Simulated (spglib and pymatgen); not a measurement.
```
CELL_PARAMETERS angstrom
      6.59124     0.00000     0.00000
      0.93722     6.54532     0.00000
      0.55280     2.80892     6.40310
ATOMIC_POSITIONS crystal
  Na 0.25730 0.18240 0.39690
  Na 0.54110 0.57660 0.08930
  Zr 0.01230 0.97240 0.00450
  Ni 0.69760 0.79240 0.45420
  P  0.22250 0.67880 0.45610
  P  0.97010 0.53890 0.85970
  P  0.49580 0.11950 0.97380
  P  0.73350 0.24600 0.55990
  O  0.04450 0.67160 0.97200
  O  0.74820 0.48920 0.41710
  O  0.37980 0.81460 0.48040
  O  0.29670 0.52300 0.35340
  O  0.76250 0.64380 0.76350
  O  0.13890 0.52970 0.68700
  O  0.02600 0.84120 0.34340
  O  0.55830 0.25270 0.73540
  O  0.68700 0.95070 0.08250
  O  0.32900 0.97620 0.96690
  O  0.97000 0.29270 0.01150
  O  0.93250 0.13170 0.68970
  O  0.42060 0.28060 0.06900
  O  0.66840 0.10890 0.45300
```

### Question
Compute the reciprocal basis b1, b2, b3 (a_i·b_j = 2π δ_ij).

### Answer
rows in 1/Å:
```
 0.9533  -0.1365  -0.0224
 0.0000   0.9600  -0.4211
 0.0000   0.0000   0.9813
```

Zone volume 0.8979 Å⁻³.

### Question
How many irreducible k-points remain of a Γ-centred 7×7×7 mesh, with time reversal?

### Answer
172 of 343.

The structure is the DFT-relaxed one (GGA, GGA+U or r2SCAN) of Materials Project entry mp-18984. (spglib and pymatgen; tolerance 0.01 Å.)
